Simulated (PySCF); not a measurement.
Gas-phase reaction: SiH4 + 3 SiF2 + 3 F2 → 4 SiHF3

Method: PySCF energies (xtb for GFN2) plus ideal-gas RRHO corrections (1 bar). Table values come from the NASA 1993 polynomials. After a fit of one offset per element over all species, the range-separated, M06-2X, PBE0/def2-QZVP and CCSD(T)/def2-TZVPP enthalpies, where run, lie to one side of the table for SiF2 (-43 kJ/mol): a fault of the table's entry, another state or a shared error of the levels is possible; this was not checked at source. † marks an energy on the PBE0/def2-TZVP geometry and frequencies; other levels use their own. 6-31G* has spherical d functions here. All species are closed-shell singlets. B3LYP is the form with VWN-RPA correlation. For this reaction the table lies outside the span of B3LYP, CCSD(T), M06-2X, MP2, PBE0, r2SCAN, ωB97M-V, ωB97X-V in their largest bases here; which side is off was not settled. The harmonic model lacks anharmonicity and excited electronic states, which grow with temperature; levels with a mode under 35 cm⁻¹ are left out. The table's entry may be an old estimate for SiF2, SiHF3 (not checked at source).

log10 K (1 bar standard state):

| T (K) | table | B3LYP/6-31G* | B3LYP/def2-TZVP† | GFN2-xTB |
|---|---|---|---|---|
| 500 | 296.4 | 260.4 | 270.4 | 243.7 |
| 1400 | 90.3 | 77.6 | 81.3 | 72.8 |
| 1600 | 76.0 | 65.0 | 68.3 | 61.1 |
| 1800 | 65.0 | 55.2 | 58.1 | 51.9 |
| 2500 | 40.3 | 33.5 | 35.6 | 31.6 |
Ten kJ in ΔG° is worth 1.04 decades in K at 500 K and 0.21 at 2500 K.
